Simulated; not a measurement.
```cif
data_Al4P4
_chemical_formula_sum 'P4 Al4'
_space_group_name_H-M_alt 'Fm-3m'
_space_group_IT_number 225
_space_group_name_Hall '-F 4 2 3'
_cell_length_a 5.06875
_cell_length_b 5.06875
_cell_length_c 5.06875
_cell_angle_alpha 90.000
_cell_angle_beta 90.000
_cell_angle_gamma 90.000
loop_
_atom_site_label
_atom_site_type_symbol
_atom_site_symmetry_multiplicity
_atom_site_Wyckoff_symbol
_atom_site_fract_x
_atom_site_fract_y
_atom_site_fract_z
_atom_site_occupancy
P1 P 4 a 0.00000 0.00000 0.00000 1
Al1 Al 4 b 0.50000 0.50000 0.50000 1
```

**Question.** Compute the powder pattern for Cu Kα radiation (λ = 1.54184 Å).

**Answer.** Simulated powder pattern, Cu Kα, λ = 1.54184 Å (kinematic, ideal powder, no thermal factors, no anomalous dispersion; the 30 strongest lines at most, above 1 %, up to 2θ = 90°):

```csv
2θ (°),d (Å),I/Imax (%),hkl
35.42,2.534,100,(200)
50.96,1.792,67,(220)
63.59,1.463,22,(222)
74.94,1.267,10,(400)
85.72,1.133,30,(420)
```

Cell and atoms are relaxed ones (PBE, not spin-polarised, no dispersion term). This is a model phase: the elements were set into a structure type, and it need not exist. Analysis: spglib and pymatgen, 0.01 Å.
